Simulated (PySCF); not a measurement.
CH5AlAsFO, SMILES [Al]([AsH2])([O]C)[F]. Atoms are numbered in the order given.

```xyz
10

Al    -0.1817     0.5696    -0.3861
As     0.5497    -0.8007     1.4645
H     -0.5803    -1.7934     1.1810
H     -0.3112     0.0154     2.4319
F     -0.2700     2.2298    -0.2315
O     -0.5123    -0.1413    -1.8789
C     -0.8926     0.1801    -3.1867
H     -0.1360    -0.1803    -3.9063
H     -1.8507    -0.3077    -3.4405
H     -1.0148     1.2683    -3.3394
```
Charge 0, spin multiplicity 1.

The structure is a stationary point at B3LYP-D3(BJ)/def2-SVP. The structure was generated by enumeration; whether it is a known compound was not checked. Other conformers were not sampled.

All values below come from PBE/def2-TZVP (PySCF).

ESP charges are fitted to the potential on shells at 1.4 to 2.0 van der Waals radii. Atomic charges (e):

```csv
atom,Mulliken,IAO,Löwdin,ESP fit
Al1,0.51,1.11,-0.26,0.77
As2,-0.23,-0.15,0.18,-0.17
H3,…,0.01,0.02,0.02
H4,…,0.01,0.02,0.03
F5,-0.32,-0.55,-0.02,-0.38
O6,-0.26,-0.63,0.10,-0.45
C7,…,-0.20,-0.37,0.02
H8,…,0.14,0.11,0.05
H9,…,0.14,0.11,0.04
H10,…,0.13,0.11,0.06
```

Task: Complete the blanks. (Estimate from the structure and the level; the computed values follow.)

Result: 
- H3, Mulliken: 0.08
- H4, Mulliken: 0.08
- C7, Mulliken: -0.21
- H8, Mulliken: 0.12
- H9, Mulliken: 0.12
- H10, Mulliken: 0.12
